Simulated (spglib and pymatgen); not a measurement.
Total pair distribution g(r) of the ideal crystal, all pairs weighted alike, broadened by a Gaussian of σ = 0.08 Å:

```json
[
 {"r (Å)": "1.5", "g(r)": "0.00"},
 {"r (Å)": "1.6", "g(r)": "0.03"},
 {"r (Å)": "1.7", "g(r)": "0.49"},
 {"r (Å)": "1.8", "g(r)": "1.95"},
 {"r (Å)": "1.9", "g(r)": "3.06"},
 {"r (Å)": "2.0", "g(r)": "1.83"},
 {"r (Å)": "2.1", "g(r)": "0.46"},
 {"r (Å)": "2.2", "g(r)": "0.78"},
 {"r (Å)": "2.3", "g(r)": "0.71"},
 {"r (Å)": "2.4", "g(r)": "0.16"},
 {"r (Å)": "2.5", "g(r)": "0.22"},
 {"r (Å)": "2.6", "g(r)": "0.37"},
 {"r (Å)": "2.7", "g(r)": "0.51"},
 {"r (Å)": "2.8", "g(r)": "1.18"},
 {"r (Å)": "2.9", "g(r)": "1.32"},
 {"r (Å)": "3.0", "g(r)": "0.87"},
 {"r (Å)": "3.1", "g(r)": "1.79"},
 {"r (Å)": "3.2", "g(r)": "1.95"},
 {"r (Å)": "3.3", "g(r)": "1.30"},
 {"r (Å)": "3.4", "g(r)": "1.19"},
 {"r (Å)": "3.5", "g(r)": "1.48"},
 {"r (Å)": "3.6", "g(r)": "2.10"},
 {"r (Å)": "3.7", "g(r)": "1.99"},
 {"r (Å)": "3.8", "g(r)": "0.82"},
 {"r (Å)": "3.9", "g(r)": "0.34"},
 {"r (Å)": "4.0", "g(r)": "0.14"},
 {"r (Å)": "4.1", "g(r)": "0.23"},
 {"r (Å)": "4.2", "g(r)": "0.35"},
 {"r (Å)": "4.3", "g(r)": "0.52"},
 {"r (Å)": "4.4", "g(r)": "0.68"},
 {"r (Å)": "4.5", "g(r)": "1.20"},
 {"r (Å)": "4.6", "g(r)": "1.23"},
 {"r (Å)": "4.7", "g(r)": "0.95"},
 {"r (Å)": "4.8", "g(r)": "0.61"},
 {"r (Å)": "4.9", "g(r)": "0.85"},
 {"r (Å)": "5.0", "g(r)": "1.23"},
 {"r (Å)": "5.1", "g(r)": "1.63"},
 {"r (Å)": "5.2", "g(r)": "1.37"},
 {"r (Å)": "5.3", "g(r)": "0.90"},
 {"r (Å)": "5.4", "g(r)": "0.89"},
 {"r (Å)": "5.5", "g(r)": "0.84"},
 {"r (Å)": "5.6", "g(r)": "0.65"},
 {"r (Å)": "5.7", "g(r)": "0.63"},
 {"r (Å)": "5.8", "g(r)": "1.22"},
 {"r (Å)": "5.9", "g(r)": "1.54"},
 {"r (Å)": "6.0", "g(r)": "1.41"}
]
```

Which structure gives this pair distribution?
(A) NaCuO2, C2/m (No. 12), a = 6.3480 Å, b = 2.7363 Å, c = 6.0512 Å, α = γ = 90.00°, β = 120.45°
(B) MnV2O6, C2/m (No. 12), a = 10.1171 Å, b = 3.6004 Å, c = 7.0926 Å, α = γ = 90.00°, β = 100.11°
(C) MnCuO2, C2/m (No. 12), a = 5.5752 Å, b = 2.8928 Å, c = 5.8746 Å, α = γ = 90.00°, β = 103.97°
(D) Li2MnO2, P-3m1 (No. 164), a = b = 3.1735 Å, c = 5.2335 Å, α = β = 90.00°, γ = 120.00°

C, MnCuO2, C2/m (No. 12), a = 5.5752 Å, b = 2.8928 Å, c = 5.8746 Å, α = γ = 90.00°, β = 103.97°

Other candidates: NaCuO2, DFT-relaxed, Materials Project mp-4541; MnV2O6, DFT-relaxed, Materials Project mp-2490654; Li2MnO2, DFT-relaxed, Materials Project mp-19279.

The structure is the DFT-relaxed one (GGA, GGA+U or r2SCAN) of Materials Project entry mp-510589. By spglib and pymatgen, symprec 0.01 Å.
